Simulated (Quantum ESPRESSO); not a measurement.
Field gradients of BaSr(HI)2 from the PAW reconstruction of the field gradient on a scalar-relativistic PBE ground state (a modified build of Quantum ESPRESSO, JTH datasets). The input of pw.x:

```
&CONTROL
  calculation = 'scf'
  prefix = 'x'
  pseudo_dir = './pseudo'
  outdir = './out'
  tprnfor = .true.
/
&SYSTEM
  ibrav = 0
  nat = 6
  ntyp = 4
  ecutwfc = 60
  ecutrho = 240
  occupations = 'fixed'
  nbnd = 22
/
&ELECTRONS
  conv_thr = 1e-11
/
ATOMIC_SPECIES
Ba 137.327 Ba.GGA_PBE-JTH.UPF
Sr 87.620 Sr.GGA_PBE-JTH.UPF
H 1.008 H.GGA_PBE-JTH.UPF
I 126.904 I.GGA_PBE-JTH.UPF
CELL_PARAMETERS angstrom
    4.451620364000     0.000000000000     0.000000000000
    0.000000000000     4.451620364000     0.000000000000
    0.000000000000     0.000000000000     9.227947846000
ATOMIC_POSITIONS crystal
Ba     0.000000000000     0.500000000000     0.149948615500
Sr     0.500000000000     0.000000000000     0.851909301800
H      0.500000000000     0.500000000000    -0.008595800700
H      0.000000000000     0.000000000000    -0.008595800700
I      0.000000000000     0.500000000000     0.691659801800
I      0.500000000000     0.000000000000     0.323673882300
K_POINTS automatic
5 5 3 0 0 0
```
The cell was made here from a computed Materials Project entry: one of 2 Sr replaced by Ba, cell and atoms relaxed (PBE without dispersion, pw.x of Quantum ESPRESSO, symmetry kept). The parent is SrHI in P4/nmm; whether this form has been observed was not checked. The swapped cell is a model, not a known phase. Stability against distortions was not tested. The layers lie 3.4 Å apart; this gap hangs on dispersion, and neither it nor the stacking was checked against the measured crystal.

Vzz is the sum of three terms, each taken along its main axis: the smooth valence density, the ions (nucleus and frozen core) with the augmentation charges of all other spheres, and the all-electron minus smooth density in the atom's own sphere. The split hangs on the datasets.  Cores are frozen. Ba, Sr, I had no test against all-electron runs. Spin–orbit coupling is left out, a limit on Ba, I.

```csv
site,smooth valence density,ions and other spheres,own sphere,Vzz (a.u.)
Ba (atom 1),0.076,-0.073,___,___
Sr (atom 2),0.072,-0.068,___,___
I1 (atom 5),-0.009,0.003,___,___
```

Q: Some entries are withheld; supply them.

A: 
- Ba (atom 1), own sphere: 0.491
- Ba (atom 1), Vzz (a.u.): 0.493
- Sr (atom 2), own sphere: 0.382
- Sr (atom 2), Vzz (a.u.): 0.386
- I1 (atom 5), own sphere: -0.589
- I1 (atom 5), Vzz (a.u.): -0.595
